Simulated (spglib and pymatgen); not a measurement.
Space group Fm-3m (No. 225); a = b = c = 12.2882 Å, α = β = γ = 90.00°

| atom | site | symmetry | x | y | z |
|---|---|---|---|---|---|
| Zr | 24e | 4m.m | 0.0000 | 0.0000 | 0.1896 |
| Al | 32f | .3m | 0.3802 | 0.3802 | 0.3802 |
| Al | 32f | .3m | 0.1632 | 0.1632 | 0.1632 |
| Ir | 4b | m-3m | 0.5000 | 0.5000 | 0.5000 |
| Ir | 24d | m.mm | 0.0000 | 0.2500 | 0.2500 |

### Question
Compute the powder pattern for Cu Kα1 radiation (λ = 1.54056 Å).

### Answer
Simulated powder pattern, Cu Kα1, λ = 1.54056 Å (kinematic, ideal powder, no thermal factors, no anomalous dispersion; the 30 strongest lines at most, above 1 %, up to 2θ = 90°):

```
2θ (°)  I/Imax (%)             hkl
------  ----------  --------------
20.42          9.3           (220)
24.00           11           (311)
25.08           61           (222)
29.04           73           (400)
31.71           21           (331)
35.77           20           (422)
38.02           23     (333)+(511)
41.54          100           (440)
43.54          6.1           (531)
44.19          8.0     (442)+(600)
48.54          1.5           (533)
49.14           58           (622)
51.48           14           (444)
53.19          1.3     (711)+(551)
57.57          7.2     (731)+(553)
60.20           14           (800)
61.74          5.1           (733)
62.25          1.4     (820)+(644)
64.27          8.6     (822)+(660)
65.76          1.1     (555)+(751)
66.25           28           (662)
68.20           21           (840)
69.65          4.7     (753)+(911)
70.13          7.1           (842)
75.78           20           (844)
77.17          7.9     (933)+(771)
79.47          2.4  (862)+(10 2 0)
80.84          2.9     (773)+(951)
81.30           24  (10 2 2)+(666)
```

Coordinates from mp-1193568 of the Materials Project (computed, not measured). (spglib and pymatgen; tolerance 0.01 Å.)
